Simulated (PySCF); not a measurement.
Gas-phase reaction: 5 SnF3 + 2 C = 5 SnF2 + C2F5

Method: PySCF energies plus ideal-gas RRHO corrections (1 bar). † marks an energy on the PBE0/def2-TZVP geometry and frequencies. MP2 freezes the core. Open shells (unrestricted): SnF3 (multiplicity 2), C (multiplicity 3, electronic degeneracy 9), C2F5 (multiplicity 2); the rest are closed-shell singlets. Spin-orbit splitting is ignored; it lowers the true energy and changes the entropy of C. Sn: scalar-relativistic def2 core potential, no spin-orbit coupling. SnF3, C2F5: computed as isolated molecules; such fragments, hydroxides, amides, oligomers or adducts are transient or little studied in the gas. MP2 isn't extrapolated to the basis-set limit; its ΔH°(298 K) is -1427.0 kJ in def2-SVP and -1503.7 kJ in def2-TZVPP. The harmonic model lacks anharmonicity and excited electronic states, which grow with temperature; levels with a mode under 35 cm⁻¹ are left out. Internal rotation in C2F5 is treated as a harmonic vibration of one conformer, which makes the entropy rough.

ΔH° and ΔS° at 298 K: M06-2X/def2-TZVP† -1367 kJ, -146 J/K; MP2/def2-SVP† -1427 kJ, -146 J/K; PBE0/def2-SVP† -1671 kJ, -146 J/K; r2SCAN/def2-TZVP† -1441 kJ, -146 J/K.

Q: With the heat capacities included, give log10 K (1 bar) at 500, 1000, 1400, 1600, 2500 K from M06-2X/def2-TZVP†, MP2/def2-SVP†, PBE0/def2-SVP†, r2SCAN/def2-TZVP†.

A: 
```tsv
T (K)	M06-2X/def2-TZVP†	MP2/def2-SVP†	PBE0/def2-SVP†	r2SCAN/def2-TZVP†
500	134.9	141.2	166.7	142.7
1000	62.8	65.9	78.7	66.7
1400	42.0	44.3	53.4	44.8
1600	35.5	37.5	45.5	38.0
2500	19.1	20.3	25.4	20.6
```
